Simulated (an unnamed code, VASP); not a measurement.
# Ti8N7O (random alloy of the rock-salt TiN-TiO line, x = 0.125): VASP beside the unnamed code

Wanted: the spread between two codes on one cell, functional and k mesh. Of the first pair: The structure shown is the start of the unnamed-code relaxation below; VASP solves that cell, so the two are compared at the walk's first step.

Method: plane waves, with VASP 6.6.1 beside it; PBE, in the unnamed code.

## Step 1: Starting point

The cell holds 64 atoms: 32 Ti, 28 N and 4 O. Its edges and angles: a = 8.508 Å, b = 8.508 Å, c = 8.508 Å, α = 90.0°, β = 90.0°, γ = 90.0°. It derives from TiN (rock-salt TiN-TiO), repeated 2×2×2. Rock-salt TiN-TiO: 64 atoms, 4 of 32 N sites given to O at random, cell and internal coordinates interpolated linearly between the end members (Vegard's rule); (so at first; earlier steps may have moved the atoms), displaced by a Gaussian of 0.02 A. Lattice constants are starting values near those of PBE.

Coordinates:

```xyz
64
Lattice="8.5075 0.0000 0.0000 0.0000 8.5075 0.0000 0.0000 0.0000 8.5075" Properties=species:S:1:pos:R:3 pbc="T T T"
Ti    0.0325    8.4952    8.4970
Ti    0.0349    2.1116    2.1333
Ti    2.1204    8.4998    2.1496
Ti    2.1277    2.1385    8.4855
Ti    0.0180    8.4938    4.2513
Ti    8.4936    2.1190    6.3668
Ti    2.1045    0.0047    6.4138
Ti    2.1119    2.1607    4.2548
Ti    0.0024    4.2661    0.0060
Ti    8.5033    6.3924    2.1436
Ti    2.1118    4.2788    2.1372
Ti    2.1495    6.4110    0.0437
Ti    0.0032    4.2713    4.2600
Ti    0.0046    6.3959    6.3762
Ti    2.1309    4.2561    6.3672
Ti    2.1509    6.3844    4.2463
Ti    4.2469    0.0009    8.4951
Ti    4.2618    2.1388    2.1050
Ti    6.3753    0.0007    2.0994
Ti    6.3876    2.1006    8.5067
Ti    4.2532    8.4920    4.2792
Ti    4.2863    2.1336    6.3566
Ti    6.3560    0.0110    6.3964
Ti    6.3967    2.1278    4.2500
Ti    4.2643    4.2565    0.0015
Ti    4.2475    6.3320    2.1476
Ti    6.3779    4.2514    2.1272
Ti    6.3856    6.3747    0.0099
Ti    4.2976    4.2158    4.2408
Ti    4.2546    6.3761    6.4073
Ti    6.3552    4.2600    6.3907
Ti    6.3919    6.3855    4.2594
N     2.1054    0.0173    8.4615
N     2.1219    2.1561    2.0857
N     8.4855    8.5040    2.1094
N     0.0229    2.1449    0.0100
N     2.1082    8.5021    4.2644
N     2.1099    2.1134    6.3804
N     0.0148    8.5037    6.3628
N     8.4947    2.1307    4.2958
N     2.1198    4.2309    8.5005
N     2.1455    6.3863    2.1446
N     8.4796    6.3518    8.4974
N     2.0865    4.2476    4.2703
N     2.1229    6.3844    6.3888
N     8.4947    6.3891    4.2553
N     6.3946    8.4986    0.0245
N     6.3840    2.1417    2.1078
N     4.2600    0.0169    2.1097
N     4.2214    2.1493    0.0082
N     6.4199    8.4703    4.2785
N     4.2412    0.0104    6.3577
N     6.3930    4.2584    0.0136
N     6.4244    6.3895    2.1248
N     4.2313    4.2434    2.1070
N     4.2503    6.4004    0.0043
N     6.3987    4.3043    4.2488
N     6.3748    6.3942    6.3742
N     4.2796    4.2515    6.3683
N     4.2523    6.4038    4.2612
O     8.5015    4.2635    2.1253
O     0.0076    4.2562    6.4033
O     6.3979    2.1232    6.3685
O     4.2517    2.1442    4.2687
```

## Step 2: unnamed code: relaxation, PBE

The unnamed code runs on its default PAW (the set named soft_2) files.

The two programs are compared at the cell with which this relaxation starts, whose forces are those of its first step.

input.yaml reads:

```yaml
crystal:
  lattice:
    - [8.5075, 0.0, 0.0]
    - [0.0, 8.5075, 0.0]
    - [0.0, 0.0, 8.5075]
  atoms:
    - { symbol: Ti, position: [0.00382, 0.99856, 0.99876] }
    - { symbol: "N", position: [0.24748, 0.00203, 0.99459] }
    - { symbol: Ti, position: [0.0041, 0.24821, 0.25075] }
    - { symbol: "N", position: [0.24941, 0.25344, 0.24516] }
    - { symbol: Ti, position: [0.24924, 0.9991, 0.25267] }
    - { symbol: "N", position: [0.99741, 0.99959, 0.24794] }
    - { symbol: Ti, position: [0.2501, 0.25137, 0.99741] }
    - { symbol: "N", position: [0.00269, 0.25212, 0.00118] }
    - { symbol: Ti, position: [0.00212, 0.99839, 0.49971] }
    - { symbol: "N", position: [0.2478, 0.99937, 0.50125] }
    - { symbol: Ti, position: [0.99837, 0.24907, 0.74838] }
    - { symbol: "N", position: [0.24801, 0.24842, 0.74997] }
    - { symbol: Ti, position: [0.24737, 0.00055, 0.7539] }
    - { symbol: "N", position: [0.00174, 0.99955, 0.74791] }
    - { symbol: Ti, position: [0.24824, 0.25398, 0.50012] }
    - { symbol: "N", position: [0.9985, 0.25045, 0.50494] }
    - { symbol: Ti, position: [0.00028, 0.50145, 0.00071] }
    - { symbol: "N", position: [0.24917, 0.49731, 0.99918] }
    - { symbol: Ti, position: [0.99951, 0.75138, 0.25197] }
    - { symbol: "N", position: [0.25219, 0.75067, 0.25208] }
    - { symbol: Ti, position: [0.24823, 0.50295, 0.25121] }
    - { symbol: O, position: [0.9993, 0.50115, 0.24982] }
    - { symbol: Ti, position: [0.25266, 0.75357, 0.00514] }
    - { symbol: "N", position: [0.99672, 0.74661, 0.99881] }
    - { symbol: Ti, position: [0.00038, 0.50206, 0.50074] }
    - { symbol: "N", position: [0.24525, 0.49928, 0.50195] }
    - { symbol: Ti, position: [0.00054, 0.75179, 0.74948] }
    - { symbol: "N", position: [0.24953, 0.75044, 0.75096] }
    - { symbol: Ti, position: [0.25047, 0.50028, 0.74842] }
    - { symbol: O, position: [0.00089, 0.50029, 0.75266] }
    - { symbol: Ti, position: [0.25282, 0.75044, 0.49912] }
    - { symbol: "N", position: [0.9985, 0.751, 0.50018] }
    - { symbol: Ti, position: [0.49919, 0.0001, 0.99854] }
    - { symbol: "N", position: [0.75164, 0.99895, 0.00288] }
    - { symbol: Ti, position: [0.50095, 0.2514, 0.24743] }
    - { symbol: "N", position: [0.7504, 0.25174, 0.24776] }
    - { symbol: Ti, position: [0.74937, 8.0e-05, 0.24677] }
    - { symbol: "N", position: [0.50074, 0.00199, 0.24798] }
    - { symbol: Ti, position: [0.75082, 0.24691, 0.99991] }
    - { symbol: "N", position: [0.4962, 0.25264, 0.00096] }
    - { symbol: Ti, position: [0.49994, 0.99818, 0.50299] }
    - { symbol: "N", position: [0.75462, 0.99563, 0.50291] }
    - { symbol: Ti, position: [0.50383, 0.25079, 0.74718] }
    - { symbol: O, position: [0.75203, 0.24957, 0.74858] }
    - { symbol: Ti, position: [0.74711, 0.00129, 0.75186] }
    - { symbol: "N", position: [0.49853, 0.00122, 0.74731] }
    - { symbol: Ti, position: [0.75189, 0.25011, 0.49956] }
    - { symbol: O, position: [0.49976, 0.25204, 0.50176] }
    - { symbol: Ti, position: [0.50124, 0.50032, 0.00018] }
    - { symbol: "N", position: [0.75145, 0.50055, 0.0016] }
    - { symbol: Ti, position: [0.49927, 0.74428, 0.25244] }
    - { symbol: "N", position: [0.75514, 0.75104, 0.24976] }
    - { symbol: Ti, position: [0.74968, 0.49972, 0.25004] }
    - { symbol: "N", position: [0.49736, 0.49878, 0.24766] }
    - { symbol: Ti, position: [0.75058, 0.7493, 0.00116] }
    - { symbol: "N", position: [0.49959, 0.75232, 0.0005] }
    - { symbol: Ti, position: [0.50515, 0.49554, 0.49848] }
    - { symbol: "N", position: [0.75212, 0.50594, 0.49942] }
    - { symbol: Ti, position: [0.5001, 0.74947, 0.75313] }
    - { symbol: "N", position: [0.74932, 0.7516, 0.74925] }
    - { symbol: Ti, position: [0.74701, 0.50074, 0.75118] }
    - { symbol: "N", position: [0.50304, 0.49974, 0.74855] }
    - { symbol: Ti, position: [0.75132, 0.75057, 0.50066] }
    - { symbol: "N", position: [0.49983, 0.75273, 0.50087] }
kpoints:
  mp_grid: { grid: [2, 2, 2] }
hamiltonian:
  xc: pbe
scf:
  occupations: { method: fermi_dirac, width: 0.1 }
output:
  forces: true
relax:
  f_tol: 0.04
  max_steps: 150
  cell: {}
```

Run with:

```
$ dft run input.yaml --threads 4 --pin off --max-ram 8192MiB --backend cpu --events-out ev --progress --plain --runs-dir out
```

Numbers of over 12 decimals in the logs are rounded to 6 here.

The program printed:

```text
Engine: dft, x86_64-unknown-linux-gnu
Pseudopotentials: kind: paw
Pseudopotential: Ti, paw, valence charge 12, recommended cutoff 420 eV (normal), Ti.paw
Pseudopotential: N, paw, valence charge 5, recommended cutoff 420 eV (normal), N.paw
Pseudopotential: O, paw, valence charge 6, recommended cutoff 420 eV (normal), O.paw
Functional definition: PBE
  parameter kappa = 0.804
  parameter beta = 0.066725
  exchange = pbe_x(kappa = kappa, mu = beta*pi^2/3)
  correlation = pbe_c(beta = beta)
Crystal: 64 atoms, lattice volume = 615.752 Å³
Basis set: ecut = 420 eV, 12053 PW (Γ), exchange–correlation on 120×120×120 points (8 copies of the dense FFT grid, shifted against one another)
Bands: 338, of which v1, the nominal top of the filled ones, is band 274 counted from 1 (273 counted from 0)
Symmetry: 1 space group operations
Space group: P1 (ITA 1), of the structure as read, at distance tolerance 8.5e-5 Å
k-points: 8
Non-local potential: Ti, projectors of the file, l = 0: 3, l = 1: 2, l = 2: 3, l = 3: 1
Non-local potential: N, projectors of the file, l = 0: 2, l = 1: 2, l = 2: 1
Non-local potential: O, projectors of the file, l = 0: 2, l = 1: 2, l = 2: 1
PAW form: soft (Blöchl's): semilocal exchange-correlation on the pseudo side does not see the compensation charge
PAW one-centre angular grid: Ti, 590 points (default); XC on 64 Gauss nodes
PAW one-centre angular grid: N, 110 points (default); XC on 64 Gauss nodes
PAW one-centre angular grid: O, 110 points (default); XC on 64 Gauss nodes
Initial density: superposition of atomic densities (neutral atoms: chi_scale 0, normalization atom), corrected by the library's trained network
Initial wavefunctions: pseudopotential atomic-orbital guess
Functional: x = pbe(κ = 0.804, μ = 0.219515), c = pbe(β = 0.066725)
SCF iter   1: F=—  HF=-93117.100116 eV  |F-HF|=—  |Δ(HF+E_count)|=         —  Δρ=3.63e-3  dr2=1.57e-1  ethr=1.77e-3  ⟨swp⟩=4.0  Hψ=9694  notcnv=0
preconditioner: auto → Kerker (q_TF=auto, 2.676 Å⁻¹)  [metal: Δε(μ)=0.007 eV  Ē_g=8.547 eV  σ=0.100 eV  W_gap=0.02  n_scr=202 (ndim 8)  ℏωp=25.6 eV  f_vac=0.000  D(μ)=22.57/eV (n_scr^D=178)]
SCF iter   2: F=—  HF=-93117.084837 eV  |F-HF|=—  |Δ(HF+E_count)|=   1.53e-2  Δρ=1.62e-3  dr2=4.69e-2  ethr=2.87e-5  ⟨swp⟩=2.0  Hψ=3295  notcnv=0
SCF iter   3: F=—  HF=-93117.082158 eV  |F-HF|=—  |Δ(HF+E_count)|=   2.68e-3  Δρ=4.44e-4  dr2=5.80e-3  ethr=8.55e-6  ⟨swp⟩=1.9  Hψ=3046  notcnv=0
SCF iter   4: F=—  HF=-93117.081286 eV  |F-HF|=—  |Δ(HF+E_count)|=   8.72e-4  Δρ=1.73e-4  dr2=4.13e-4  ethr=1.06e-6  ⟨swp⟩=2.0  Hψ=3614  notcnv=0
SCF iter   5: F=—  HF=-93117.081202 eV  |F-HF|=—  |Δ(HF+E_count)|=   8.39e-5  Δρ=5.24e-5  dr2=2.57e-5  ethr=7.53e-8  ⟨swp⟩=2.0  Hψ=4041  notcnv=0
SCF iter   6: F=—  HF=-93117.074218 eV  |F-HF|=—  |Δ(HF+E_count)|=   6.98e-3  Δρ=3.49e-5  dr2=5.82e-6  ethr=4.69e-9  ⟨swp⟩=3.0  Hψ=5270  notcnv=0
SCF iter   7: F=—  HF=-93117.074218 eV  |F-HF|=—  |Δ(HF+E_count)|=   2.38e-7  Δρ=9.23e-6  dr2=3.50e-7  ethr=1.06e-9  ⟨swp⟩=2.0  Hψ=3848  notcnv=0
SCF iter   8: F=-93117.074218 eV  HF=-93117.074218 eV  |F-HF|=1.99e-8  |Δ(HF+E_count)|=   4.93e-8  Δρ=1.93e-6  dr2=3.24e-8  ethr=1.82e-11  ⟨swp⟩=4.0  Hψ=7744  notcnv=0
SCF 1 converged in 8 iterations: F = -93117.074218 eV  dr2 = 3.24e-8
  greatest PAW one-centre occupation: 0.999 electrons in one spin orbital (limit 2), on the Ti atom at site 6 (counted from 0), in its partial waves of l = 0
relax step   1: F+E_penalty+E_count = -93117.07421814 eV  Δ(F+E_penalty+E_count) = +0.000e0 eV  max|allowed force component| = 1.621e0 eV/Å  Δτ_max = 0.0000 Å  P = -0.460 GPa  Ω = 615.752 Å³  (8 SCF iters, dr2 threshold 1.00e-7 eV, accepted)
Crystal: 64 atoms, lattice volume = 614.283 Å³
Basis set: ecut = 420 eV, 11981 PW (Γ), exchange–correlation on 120×120×120 points (8 copies of the dense FFT grid, shifted against one another)
Initial density: handed on by an earlier stage of this run
Initial wavefunctions: those handed on with the density
iter 1 solved again at ethr=3.46e-4 eV; its pass at ethr=3.10e-3 eV (dr2=1.89e0 eV) is discarded
SCF iter   1: F=—  HF=-93118.152891 eV  |F-HF|=—  |Δ(HF+E_count)|=         —  Δρ=9.76e-3  dr2=1.88e0  ethr=3.46e-4  ⟨swp⟩=2.0  Hψ=11457  notcnv=0
preconditioner: auto → Kerker (q_TF=auto, 2.677 Å⁻¹)  [metal: Δε(μ)=0.020 eV  Ē_g=8.574 eV  σ=0.100 eV  W_gap=0.05  n_scr=202 (ndim 8)  ℏωp=25.6 eV  f_vac=0.000  D(μ)=21.86/eV (n_scr^D=170)]
SCF iter   2: F=—  HF=-93118.051375 eV  |F-HF|=—  |Δ(HF+E_count)|=   1.02e-1  Δρ=4.80e-3  dr2=6.29e-1  ethr=3.44e-4  ⟨swp⟩=1.2  Hψ=2709  notcnv=0
SCF iter   3: F=—  HF=-93117.991771 eV  |F-HF|=—  |Δ(HF+E_count)|=   5.96e-2  Δρ=1.21e-3  dr2=4.18e-2  ethr=1.15e-4  ⟨swp⟩=2.0  Hψ=2791  notcnv=0
SCF iter   4: F=—  HF=-93117.984736 eV  |F-HF|=—  |Δ(HF+E_count)|=   7.03e-3  Δρ=6.79e-4  dr2=4.44e-3  ethr=7.62e-6  ⟨swp⟩=2.2  Hψ=3762  notcnv=0
[...]
atom  12  N     -0.00079912     0.00099646     0.00263082
  atom  13  Ti    -0.00186476     0.00089461     0.00111954
  atom  14  N      0.00064875    -0.00030023    -0.00196093
  atom  15  Ti    -0.00430506    -0.00201597    -0.00222690
  atom  16  N     -0.00153319     0.00145413     0.00183204
  atom  17  Ti     0.01087990    -0.00629840     0.00229646
  atom  18  N     -0.00102097     0.00123154    -0.00174840
  atom  19  Ti     0.00844915     0.00080073    -0.00047721
  atom  20  N      0.00208908    -0.00185281     0.00117682
  atom  21  Ti    -0.00327225    -0.00098506     0.00283888
  atom  22  O     -0.00504395     0.00017424     0.00053890
  atom  23  Ti    -0.00856152    -0.00000381    -0.00084257
  atom  24  N     -0.00153074    -0.00034378    -0.00015695
  atom  25  Ti     0.00847916     0.00092372    -0.00225821
  atom  26  N      0.00142620     0.00023251     0.00183730
  atom  27  Ti     0.01180806     0.00483250     0.00022390
  atom  28  N      0.00415465     0.00099437    -0.00042395
  atom  29  Ti    -0.00529563    -0.00082570    -0.00258397
  atom  30  O     -0.00384980     0.00298020    -0.00143431
  atom  31  Ti    -0.00513914    -0.00006166     0.00086106
  atom  32  N     -0.00322740     0.00016968    -0.00060902
  atom  33  Ti    -0.00011381    -0.00436192    -0.00033597
  atom  34  N     -0.00252446     0.00117430     0.00079948
  atom  35  Ti    -0.00209831    -0.00953907     0.00071051
[...]
atom  57  Ti    -0.00404209     0.00049662     0.00000998
  atom  58  N     -0.00275556    -0.00176094     0.00092854
  atom  59  Ti    -0.00509959     0.00134536    -0.00221862
  atom  60  N     -0.00449666    -0.00005562    -0.00073783
  atom  61  Ti    -0.00045186    -0.00227609     0.00029653
  atom  62  N      0.00867278     0.00313445     0.00085227
  atom  63  Ti     0.00379410    -0.00325655     0.00225710
  atom  64  N      0.00085105    -0.00011043    -0.00162044
  max |Σ_I F_I| component: 2.90e-5 eV/Å
--- Stress (GPa, compression-positive) ---
        0.020587       0.003685       0.000443
        0.003685       0.017356      -0.001671
        0.000443      -0.001671       0.010971
  P = ⅓ Tr σ = 0.0163 GPa (0.163 kbar)
--- Relaxed structure (6 steps of the walk, 6 accepted, 1 SCFs on fresh bases) ---
  F+E_penalty+E_count = -93118.79946788 eV   max|allowed force component| = 1.181e-2 eV/Å   (the final SCF, on the basis selected at the relaxed cell)
  cell:  # Å, volume = 616.8599 Å³
    - [8.519556, -0.00377181, -0.00327664]
    - [-0.00377181, 8.513581, 0.000463499]
    - [-0.00327664, 0.000463499, 8.504670]
  atoms:
    - { symbol: Ti, position: [-0.00067701, 1.000544, 0.998975] }
    - { symbol: N, position: [0.250357, -0.000451155, 1.000539] }
    - { symbol: Ti, position: [0.00281222, 0.237286, 0.247873] }
    - { symbol: N, position: [0.250310, 0.250834, 0.250826] }
    - { symbol: Ti, position: [0.255649, 1.000657, 0.251234] }
    - { symbol: N, position: [1.000746, 0.999851, 0.249784] }
    - { symbol: Ti, position: [0.245796, 0.252391, 1.002122] }
    - { symbol: N, position: [-0.000409765, 0.250495, -0.000652039] }
    - { symbol: Ti, position: [-0.000295122, 0.999162, 0.501069] }
    - { symbol: N, position: [0.251514, 1.001226, 0.499885] }
    - { symbol: Ti, position: [1.010607, 0.238569, 0.752026] }
    - { symbol: N, position: [0.250298, 0.250193, 0.749945] }
    - { symbol: Ti, position: [0.254354, -0.00111176, 0.749147] }
    - { symbol: N, position: [0.000105154, 1.000521, 0.750192] }
    - { symbol: Ti, position: [0.237714, 0.252812, 0.498278] }
    - { symbol: N, position: [0.999837, 0.251408, 0.500015] }
    - { symbol: Ti, position: [-0.0013413, 0.499801, -0.000139366] }
    - { symbol: N, position: [0.249007, 0.500574, 1.000246] }
    - { symbol: Ti, position: [1.001253, 0.762548, 0.249156] }
    - { symbol: N, position: [0.249404, 0.749653, 0.249910] }
    - { symbol: Ti, position: [0.263319, 0.499810, 0.251297] }
    - { symbol: O, position: [1.000474, 0.500724, 0.249966] }
    - { symbol: Ti, position: [0.245500, 0.747725, 0.00117568] }
    - { symbol: N, position: [1.000129, 0.749733, 1.000128] }
    - { symbol: Ti, position: [-0.00064356, 0.501867, 0.500203] }
    - { symbol: N, position: [0.250356, 0.499672, 0.500208] }
    - { symbol: Ti, position: [0.00242317, 0.761253, 0.751024] }
    - { symbol: N, position: [0.249342, 0.749749, 0.750460] }
    - { symbol: Ti, position: [0.262209, 0.501273, 0.749126] }
    - { symbol: O, position: [-0.0018508, 0.498345, 0.750109] }
    - { symbol: Ti, position: [0.244619, 0.748263, 0.499188] }
    - { symbol: N, position: [1.000300, 0.749730, 0.500007] }
    - { symbol: Ti, position: [0.501134, -0.00164942, 0.998788] }
    - { symbol: N, position: [0.750102, 1.001145, -0.00103048] }
    - { symbol: Ti, position: [0.498436, 0.247398, 0.238448] }
    - { symbol: N, position: [0.751523, 0.251460, 0.250536] }
    - { symbol: Ti, position: [0.745026, -0.000649704, 0.250563] }
    - { symbol: N, position: [0.500266, 0.00105915, 0.251057] }
    - { symbol: Ti, position: [0.754694, 0.252022, 1.011655] }
    - { symbol: N, position: [0.500317, 0.249836, -0.000350397] }
    - { symbol: Ti, position: [0.501082, 0.987748, 0.501475] }
    - { symbol: N, position: [0.749425, 1.002664, 0.500948] }
    - { symbol: Ti, position: [0.489909, 0.248025, 0.762165] }
    - { symbol: O, position: [0.750445, 0.252204, 0.748161] }
    - { symbol: Ti, position: [0.746146, -0.011313, 0.749533] }
    - { symbol: N, position: [0.500777, 0.00187243, 0.749316] }
    - { symbol: Ti, position: [0.762946, 0.252040, 0.488031] }
    - { symbol: O, position: [0.502445, 0.250283, 0.502107] }
    - { symbol: Ti, position: [0.501012, 0.502391, -0.000494084] }
    - { symbol: N, position: [0.750636, 0.499566, -0.00121219] }
    - { symbol: Ti, position: [0.499046, 0.752985, 0.246865] }
    - { symbol: N, position: [0.750953, 0.749682, 0.249809] }
    - { symbol: Ti, position: [0.736854, 0.501674, 0.250754] }
    - { symbol: N, position: [0.499980, 0.499448, 0.251408] }
    - { symbol: Ti, position: [0.754515, 0.748549, 0.00289228] }
    - { symbol: N, position: [0.499678, 0.750661, 0.000456043] }
    - { symbol: Ti, position: [0.500801, 0.513746, 0.500722] }
    - { symbol: N, position: [0.749863, 0.498678, 0.501075] }
    - { symbol: Ti, position: [0.497056, 0.752419, 0.753786] }
    - { symbol: N, position: [0.749945, 0.749853, 0.750172] }
    - { symbol: Ti, position: [0.737562, 0.512109, 0.749370] }
    - { symbol: N, position: [0.500393, 0.499023, 0.749009] }
    - { symbol: Ti, position: [0.755899, 0.749316, 0.496982] }
    - { symbol: N, position: [0.499979, 0.750803, 0.500010] }
```

The job ended after 2.5 min (4 threads of Intel Xeon Platinum 8559C (Emerald Rapids), shared host; peak memory 4.9 GiB).

The column dr2 measures how far the density is from self-consistency, as an energy; F and HF (Harris–Foulkes) agree once it is small.

(Part 1 of 2 ends here.)

[Lines on the potential files, build, host, timing and source positions are cut from VASP's logs without a mark.]

[Logs are printed without paths, hosts, clocks, repeated set-up lines and the standing remarks that a program may print on its own settings, such as how far it seeks lower states.]

[Hosts, paths, dates, database ids (printed as entryN), source tags and the programs' standing remarks are cut or masked in the printed files.]

[VASP runs that did not converge can be left out without a line of their own.]
